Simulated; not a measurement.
The slab is Si(111) 1x1 surface, 6 top atoms, 3 bilayers, bottom bilayer H-capped and fixed, every top atom capped by H; cell 11.5 x 6.6 Å; one H replaced by OH; about 9 Å thick over its heavy atoms, 18 atoms held. Calculation: PBE-D3(BJ) (plane waves to 420 eV, PAW). k mesh 1 x 2 x 1. The slab states were run without spin polarisation. Slab thickness, cell and mesh are as stated and are not converged limits. No zero-point or entropy terms are included.

Input file (the surface left by an earlier step (ZrCl4, bound to one O-H group, takes the H of a neighbouring group, which it binds too), after HCl has left):

Input for a build of the program from before 0.2:
```yaml
crystal:
  lattice:
    - [11.50073824, 0.0, 0.0]
    - [0.0, 6.63995432, 0.0]
    - [0.0, 0.0, 29.0]
  symmetry: { detect: false }
  atoms:
    - { symbol: Si, position: [0.002704487, 0.007044109, 0.329052928] }
    - { symbol: Si, position: [0.176370306, 0.507914384, 0.33264092] }
    - { symbol: Si, position: [0.168514091, 0.177073135, 0.302802143] }
    - { symbol: Si, position: [0.006550526, 0.669310545, 0.304635121] }
    - { symbol: Si, position: [0.166477268, 0.17016402, 0.221725114] }
    - { symbol: Si, position: [0.000514061, 0.667869433, 0.223008452] }
    - { symbol: Si, position: [0.00022737, 0.336079917, 0.194407866] }
    - { symbol: Si, position: [0.163678524, 0.837745267, 0.193567005] }
    - { symbol: Si, position: [0.0, 0.333333618, 0.113304138] }
    - { symbol: Si, position: [0.166666692, 0.833334046, 0.113304138] }
    - { symbol: Si, position: [0.166666692, 0.500000428, 0.086320345] }
    - { symbol: Si, position: [0.0, 0.0, 0.086320345] }
    - { symbol: H, position: [0.166697125, 0.500256454, 0.034482759] }
    - { symbol: H, position: [0.000007826, 0.000256026, 0.034482759] }
    - { symbol: H, position: [0.000464219, 0.015937399, 0.3806544] }
    - { symbol: Si, position: [0.333133753, -0.005580422, 0.325042961] }
    - { symbol: Si, position: [0.49136461, 0.504542055, 0.323397435] }
    - { symbol: Si, position: [0.500482738, 0.165618687, 0.301458767] }
    - { symbol: Si, position: [0.329211191, 0.668729963, 0.294465587] }
    - { symbol: Si, position: [0.500359508, 0.169263076, 0.220478307] }
    - { symbol: Si, position: [0.332205972, 0.670125117, 0.215629621] }
    - { symbol: Si, position: [0.332832733, 0.332072071, 0.193463978] }
    - { symbol: Si, position: [0.501511608, 0.835859908, 0.19355319] }
    - { symbol: Si, position: [0.333333384, 0.333333618, 0.113304138] }
    - { symbol: Si, position: [0.500000077, 0.833334046, 0.113304138] }
    - { symbol: Si, position: [0.500000077, 0.500000428, 0.086320345] }
    - { symbol: Si, position: [0.333333384, 0.0, 0.086320345] }
    - { symbol: H, position: [0.500030509, 0.500256454, 0.034482759] }
    - { symbol: H, position: [0.33334121, 0.000256026, 0.034482759] }
    - { symbol: H, position: [0.334113255, -0.029072285, 0.376794584] }
    - { symbol: Si, position: [0.668131193, 0.006312526, 0.328918203] }
    - { symbol: Si, position: [0.8364033, 0.503413228, 0.329381281] }
    - { symbol: Si, position: [0.835414715, 0.170328448, 0.302199429] }
    - { symbol: Si, position: [0.66711238, 0.669298264, 0.304252064] }
    - { symbol: Si, position: [0.833725736, 0.168379577, 0.221314206] }
    - { symbol: Si, position: [0.665721798, 0.667649797, 0.222337838] }
    - { symbol: Si, position: [0.667322, 0.335166433, 0.194280215] }
    - { symbol: Si, position: [0.833367178, 0.833134767, 0.194971991] }
    - { symbol: Si, position: [0.666666769, 0.333333618, 0.113304138] }
    - { symbol: Si, position: [0.833333461, 0.833334046, 0.113304138] }
    - { symbol: Si, position: [0.833333461, 0.500000428, 0.086320345] }
    - { symbol: Si, position: [0.666666769, 0.0, 0.086320345] }
    - { symbol: H, position: [0.833363894, 0.500256454, 0.034482759] }
    - { symbol: H, position: [0.666674594, 0.000256026, 0.034482759] }
    - { symbol: H, position: [0.666168429, 0.010694649, 0.380754382] }
    - { symbol: H, position: [0.833656229, 0.500472758, 0.381122826] }
    - { symbol: O, position: [0.448588249, 0.510997758, 0.382021264] }
    - { symbol: H, position: [0.506355535, 0.563505368, 0.403637232] }
    - { symbol: Zr, position: [0.274162573, 0.549810578, 0.421332463] }
    - { symbol: Cl, position: [0.406574392, 0.753800844, 0.464926198] }
    - { symbol: Cl, position: [0.099215846, 0.707163201, 0.444065126] }
    - { symbol: Cl, position: [0.255763918, 0.231088412, 0.452464761] }
basis:
  ecutwfc: 420
  ecutrho_ratio: 4
  xc_grid: 2
kpoints:
  mp_grid: { grid: [1, 2, 1], shift: [0.0, 0.5, 0.0] }
hamiltonian:
  xc: pbe
  dispersion: d3bj
  pseudopotentials: { kind: paw }
scf:
  n_bands: 109
  occupations: { method: fermi_dirac, width: 0.01 }
  lower_state_search: "off"
output:
  forces: true
efield:
  axis: 3
  dipole_correction: true
  ramp_position: 0.817
  ramp_width: 0.04
relax:
  f_tol: 0.03
  max_steps: 90
  adjacent_minimum: "off"
  escape_saddle: false
  constraints:
    - { sites: [8, 9, 10, 11, 12, 13, 23, 24, 25, 26, 27, 28, 38, 39, 40, 41, 42, 43] }
```

Output, shortened:

```
Relaxation: its limit of steps is 90 (relax.max_steps)
WARN dft: RAYON_NUM_THREADS=8 ignored (pool sized by the plan → 8); use --threads N
Pseudopotential: Si, paw, valence charge 4
Pseudopotential: H, paw, valence charge 1
Pseudopotential: O, paw, valence charge 6
Pseudopotential: Zr, paw, valence charge 12
Pseudopotential: Cl, paw, valence charge 7
Basis set: ecut = 420 eV, 43233 PW (Γ), exchange–correlation on 160×90×400 points (8 copies of the dense FFT grid, shifted against one another)
Bands: 109, of which v1, the nominal top of the filled ones, is band 97 counted from 1 (96 counted from 0)
Symmetry: 1 space group operations
k-points: 1 of 2 (time reversal used)
Initial density: superposition of atomic densities (neutral atoms: chi_scale 0, normalization atom), corrected by the library's trained network
Initial wavefunctions: pseudopotential atomic-orbital guess
Eigensolver: davidson
Functional: x = pbe(κ = 0.804, μ = 0.219515), c = pbe(β = 0.066725)
SCF iter   1: F=—  HF=-31068.006556 eV  |F-HF|=—  |Δ(HF+E_count)|=         —  Δρ=2.31e-3  dr2=6.06e-1  ethr=1.77e-3  p=-0.336 e·Å  D=-2.75e-2 V/Å  ΔV_dip=0.80 eV  dr2_dipole=3.06e-2  ⟨swp⟩=10.0  Hψ=627  notcnv=0
SCF iter   2: F=—  HF=-31067.922368 eV  |F-HF|=—  |Δ(HF+E_count)|=   8.42e-2  Δρ=1.09e-3  dr2=4.35e-2  ethr=3.13e-4  p=-0.212 e·Å  D=-1.73e-2 V/Å  ΔV_dip=0.50 eV  dr2_dipole=4.33e-3  ⟨swp⟩=3.0  Hψ=172  notcnv=0  defer=7
SCF iter   3: F=—  HF=-31067.922546 eV  |F-HF|=—  |Δ(HF+E_count)|=   1.78e-4  Δρ=5.91e-4  dr2=1.03e-2  ethr=2.24e-5  p=-0.257 e·Å  D=-2.10e-2 V/Å  ΔV_dip=0.61 eV  dr2_dipole=1.42e-3  ⟨swp⟩=3.0  Hψ=151  notcnv=0  defer=7
SCF iter   4: F=—  HF=-31067.923774 eV  |F-HF|=—  |Δ(HF+E_count)|=   1.23e-3  Δρ=2.85e-4  dr2=6.06e-3  ethr=5.30e-6  p=-0.219 e·Å  D=-1.79e-2 V/Å  ΔV_dip=0.52 eV  dr2_dipole=7.98e-4  ⟨swp⟩=3.0  Hψ=185  notcnv=0  defer=7
SCF iter   5: F=—  HF=-31067.923689 eV  |F-HF|=—  |Δ(HF+E_count)|=   8.55e-5  Δρ=7.87e-5  dr2=3.74e-4  ethr=3.12e-6  p=-0.230 e·Å  D=-1.88e-2 V/Å  ΔV_dip=0.55 eV  dr2_dipole=2.91e-7  ⟨swp⟩=2.0  Hψ=142  notcnv=0  defer=7
SCF iter   6: F=—  HF=-31067.923734 eV  |F-HF|=—  |Δ(HF+E_count)|=   4.56e-5  Δρ=3.46e-5  dr2=4.48e-5  ethr=1.93e-7  p=-0.229 e·Å  D=-1.87e-2 V/Å  ΔV_dip=0.54 eV  dr2_dipole=1.54e-7  ⟨swp⟩=2.0  Hψ=202  notcnv=0  defer=7
SCF 1 converged in 7 iterations: F = -31067.923738 eV  dr2 = 1.00e-5
relax step   1: F+E_penalty+E_count = -31067.92373769 eV  Δ(F+E_penalty+E_count) = +0.000e0 eV  max|allowed force component| = 3.239e-1 eV/Å  Δτ_max = 0.0000 Å  (7 SCF iters, accepted)
Initial density: handed on by an earlier stage of this run
Initial wavefunctions: those handed on with the density
SCF iter   1: F=—  HF=-31067.931681 eV  |F-HF|=—  |Δ(HF+E_count)|=         —  Δρ=6.10e-4  dr2=8.28e-3  ethr=3.95e-6  p=-0.229 e·Å  D=-1.87e-2 V/Å  ΔV_dip=0.54 eV  dr2_dipole=9.37e-5  ⟨swp⟩=3.0  Hψ=371  notcnv=0  defer=7
[...]
relax step   2: F+E_penalty+E_count = -31067.92986413 eV  Δ(F+E_penalty+E_count) = -6.126e-3 eV  max|allowed force component| = 6.154e-2 eV/Å  Δτ_max = 0.0436 Å  (5 SCF iters, accepted)
relax step   3: F+E_penalty+E_count = -31067.93060528 eV  Δ(F+E_penalty+E_count) = -7.411e-4 eV  max|allowed force component| = 6.662e-2 eV/Å  Δτ_max = 0.0192 Å  (6 SCF iters, accepted)
relax step   4: F+E_penalty+E_count = -31067.93128614 eV  Δ(F+E_penalty+E_count) = -6.809e-4 eV  max|allowed force component| = 1.742e-2 eV/Å  Δτ_max = 0.0437 Å  (7 SCF iters, accepted)
[...]
  atom  43  H     -0.00120540    -0.00908914     0.00600116
  atom  44  H      0.02982276     0.01913894    -0.00146133
  atom  45  H      0.00052810    -0.00043589    -0.00459902
  atom  46  H     -0.00033892     0.00116439    -0.01231391
  atom  47  O     -0.00618076     0.00380234    -0.01196092
  atom  48  H      0.00729739     0.00261710     0.01414057
  atom  49  Zr     0.01741894    -0.01135553     0.00000214
  atom  50  Cl     0.00163433    -0.00351866    -0.00719911
  atom  51  Cl     0.00364478     0.00029643    -0.00568804
  atom  52  Cl    -0.00397309     0.01351442    -0.00598147
  max |Σ_I F_I| component: 4.41e-5 eV/Å
--- Relaxed structure (4 steps of the walk, 4 accepted, 0 SCFs on fresh bases) ---
  atoms:
    - { symbol: Si, position: [0.002409, 0.007248, 0.328872] }
    - { symbol: Si, position: [0.176827, 0.507387, 0.332827] }
[... 36 such lines left out]
    - { symbol: Si, position: [0.666667, 0.333333618, 0.113304138] }
    - { symbol: Si, position: [0.833333, 0.833334046, 0.113304138] }
    - { symbol: Si, position: [0.833333, 0.500000428, 0.086320345] }
    - { symbol: Si, position: [0.666667, 0.0, 0.086320345] }
    - { symbol: H, position: [0.833364, 0.500256454, 0.034482759] }
    - { symbol: H, position: [0.666675, 0.000256026, 0.034482759] }
    - { symbol: H, position: [0.666307, 0.011205, 0.380612] }
    - { symbol: H, position: [0.834530, 0.496897, 0.381289] }
    - { symbol: O, position: [0.448525, 0.511055, 0.381916] }
    - { symbol: H, position: [0.504919, 0.567724, 0.403554] }
    - { symbol: Zr, position: [0.273702, 0.552302, 0.421767] }
    - { symbol: Cl, position: [0.410826, 0.750186, 0.465126] }
    - { symbol: Cl, position: [0.103185, 0.719246, 0.443276] }
    - { symbol: Cl, position: [0.254070, 0.233343, 0.453046] }
```
